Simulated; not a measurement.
System: interstitial O in In2Ge2O7 (C2/m) (charge state -2). All values below come from PBE, PAW (plane waves to 420 eV).

88-site cell at the relaxed PBE lattice, the Γ point alone, smearing 0.01 eV, spin-restricted, no finite-size correction. No zero-point or tunnelling terms. The charge state is imposed; whether it is stable for some Fermi level was not computed. Sites that were not tried may lie lower.

Image 2 of the converged band (several atoms move together, O the farthest), 0.25 eV above the start, with the true forces in eV/Å:

```xyz
89
Lattice="13.530 0.000 -0.020 0.000 8.968 0.000 -2.164 0.000 9.783" Properties=species:S:1:pos:R:3:forces:R:3 pbc="T T T"
In     3.410     1.702    -0.011   -0.0161    0.0022   -0.0155
In     2.314     1.697     4.834    0.0083    0.0097    0.0202
In    10.153     1.674     0.003   -0.0154   -0.0028   -0.0063
In     9.123     1.688     4.818    0.0169    0.0038   -0.0251
In     3.359     7.249    -0.001   -0.0089    0.0091    0.0034
In     2.262     7.251     4.827    0.0039    0.0010    0.0075
In    10.130     7.265     0.020   -0.0050    0.0017   -0.0061
In     9.084     7.257     4.812    0.0218    0.0168   -0.0382
Ge     4.400    -0.013     2.920    0.0181   -0.0112   -0.0115
Ge     3.494    -0.008     7.727    0.0107    0.0039    0.0135
Ge    11.619     0.008     2.767    0.0927    0.0384   -0.0822
Ge    10.227     0.051     7.751    0.0129   -0.0225   -0.0391
Ge     0.937     0.095     1.974   -0.0123   -0.0470    0.0872
Ge     0.068     0.000     6.831    0.0100   -0.0035   -0.0233
Ge     7.782     0.015     2.034   -0.0004   -0.0141   -0.0120
Ge     6.859     0.007     6.812    0.0131    0.0014   -0.0073
O      1.367     7.581     0.994   -0.0368    0.0263   -0.0243
O      0.319     7.423     5.974    0.0205   -0.0123    0.0236
O      8.057     7.531     1.028   -0.0116    0.0035   -0.0032
O      7.083     7.452     5.922    0.0146    0.0039   -0.0088
O      4.277     1.532     3.846   -0.0006    0.0082    0.0037
O      3.238     1.464     8.698    0.0032    0.0021   -0.0032
O     11.152     1.467     3.760    0.0384    0.0000   -0.0231
O      9.872     1.611     8.529    0.0715   -0.0397    0.0812
O      4.266     7.430     3.872    0.0007   -0.0025    0.0035
O      3.238     7.473     8.660   -0.0008   -0.0028    0.0023
O     10.978     7.500     3.762   -0.0038    0.0407   -0.0571
O      9.983     7.535     8.698    0.0108    0.0116    0.0174
O      1.721     1.627     1.271   -0.0777   -0.0667   -0.0854
O      0.341     1.483     5.871    0.0041    0.0001    0.0012
O      8.096     1.470     1.038   -0.0106    0.0045   -0.0025
O      7.124     1.522     5.901    0.0056    0.0134   -0.0078
O     -0.255    -0.526     3.287    0.0451   -0.1492    0.0845
O     -1.670     0.102     7.129    0.0081   -0.0104    0.0050
O      6.197     0.034     2.772    0.0133    0.0096   -0.0095
O      5.101     0.074     7.029   -0.0051   -0.0003   -0.0054
O      2.242    -0.009     3.389    0.0067    0.0139    0.0100
O      0.831    -0.012     8.434    0.0018    0.0015   -0.0036
O      8.706     0.023     3.547   -0.0349    0.0172   -0.0001
O      7.527    -0.019     8.462    0.0166    0.0076   -0.0146
O      4.000    -0.059     1.193   -0.0244    0.0115    0.0014
O      2.535    -0.011     6.220    0.0050    0.0014    0.0010
O     10.437    -0.040     1.366   -0.0685   -0.0009   -0.0083
O      9.283    -0.012     6.229    0.0034    0.0117    0.0008
In     0.021     6.225    -0.018   -0.0028   -0.0241   -0.0094
In    -1.090     6.296     4.778    0.0037    0.0556   -0.0466
In     6.754     6.207    -0.031   -0.0033   -0.0004   -0.0023
In     5.659     6.198     4.906    0.0069    0.0071   -0.0009
In    -0.009     2.565     0.158   -0.0147   -0.0214    0.0482
In    -1.074     2.776     4.863    0.0024    0.0054   -0.0013
In     6.769     2.764    -0.034   -0.0098    0.0038   -0.0074
In     5.694     2.748     4.882    0.0090    0.0027    0.0021
Ge     1.205     4.459     2.851    0.0059   -0.0230   -0.0132
Ge    -0.067     4.421     7.827   -0.0163   -0.0061   -0.0152
Ge     7.949     4.521     2.877   -0.0119   -0.0143   -0.0105
Ge     6.864     4.481     7.807   -0.0020    0.0019   -0.0083
Ge     4.566     4.488     1.941   -0.0025   -0.0148   -0.0125
Ge     3.317     4.461     6.901   -0.0078   -0.0012   -0.0095
Ge    11.284     4.548     1.924   -0.0108    0.0044   -0.0104
Ge    10.217     4.493     6.857    0.0078    0.0232   -0.0207
O      4.810     3.002     0.996   -0.0018   -0.0023   -0.0030
O      3.656     3.016     5.915    0.0065    0.0193    0.0134
O     11.425     3.115     0.911   -0.0066    0.0067   -0.0303
O     10.430     3.039     5.837    0.0042   -0.0046   -0.0025
O      0.936     5.880     3.878    0.0315   -0.0144    0.0088
O     -0.178     5.941     8.779   -0.0002    0.0002    0.0110
O      7.632     5.970     3.852    0.0022    0.0103   -0.0075
O      6.578     5.961     8.776    0.0048    0.0059    0.0015
O      0.938     2.999     3.827    0.0061   -0.0044   -0.0210
O     -0.267     2.891     8.730   -0.0061   -0.0013    0.0064
O      7.745     3.035     3.823    0.0017    0.0007    0.0001
O      6.587     2.986     8.742    0.0111   -0.0049   -0.0022
O      4.813     5.975     0.985   -0.0092    0.0066   -0.0034
O      3.607     5.924     5.928    0.0076   -0.0070    0.0112
O     11.605     6.041     0.994   -0.0004    0.0039   -0.0081
O     10.448     5.963     5.877    0.0083    0.0115   -0.0158
O      2.835     4.633     2.236   -0.0103   -0.0027    0.0004
O      1.712     4.344     7.578    0.0000   -0.0103    0.0054
O      9.569     4.781     2.266   -0.0011    0.0237    0.0070
O      8.596     4.580     7.535    0.0278   -0.0145    0.0046
O      5.310     4.466     3.560   -0.0066    0.0019    0.0002
O      4.321     4.480     8.387   -0.0153    0.0031   -0.0080
O     12.063     4.497     3.516    0.0094    0.0099   -0.0085
O     11.191     4.476     8.356   -0.0027    0.0116   -0.0073
O      0.250     4.450     1.345    0.0032   -0.0137    0.0017
O     -0.712     4.495     6.163   -0.0084    0.0172   -0.0111
O      7.024     4.482     1.350   -0.0093   -0.0022   -0.0031
O      6.105     4.475     6.197    0.0003    0.0059   -0.0018
O     -0.628     0.759     1.264   -0.1457    0.0540    0.3360
```
